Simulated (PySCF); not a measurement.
Gas-phase reaction: Sn(OH)2 + SnH2F2 ⇌ SnF2 + SnH2 + 2 OH

Energies from PySCF, thermal terms from the rigid-rotor harmonic-oscillator model, ideal gas at 1 bar. † marks an energy on the PBE0/def2-TZVP geometry and frequencies; other levels use their own. CCSD(T) freezes the core. Open shells (unrestricted): OH (multiplicity 2); the rest are closed-shell singlets. Spin-orbit splitting is ignored; it lowers the true energy and changes the entropy of OH. Sn: scalar-relativistic def2 core potential, no spin-orbit coupling. Sn(OH)2, SnH2F2, SnH2: computed as isolated molecules; such fragments, hydroxides, amides, oligomers or adducts are transient or little studied in the gas. CCSD(T) isn't extrapolated to the basis-set limit.

CCSD(T)/def2-SVP† gives ΔH°(298 K) = 591 kJ.

Problem. What do ωB97M-V/def2-TZVP†, PBE/def2-SVP, CCSD(T)/def2-TZVPP† give?

Solution. ωB97M-V/def2-TZVP†: 646 kJ; PBE/def2-SVP: 647 kJ; CCSD(T)/def2-TZVPP†: 640 kJ. For scale, ΔH°(298 K) is 591 kJ at this level, 646 kJ at ωB97M-V/def2-TZVP†, and runs from 417 to 793 kJ over the 18 levels computed.
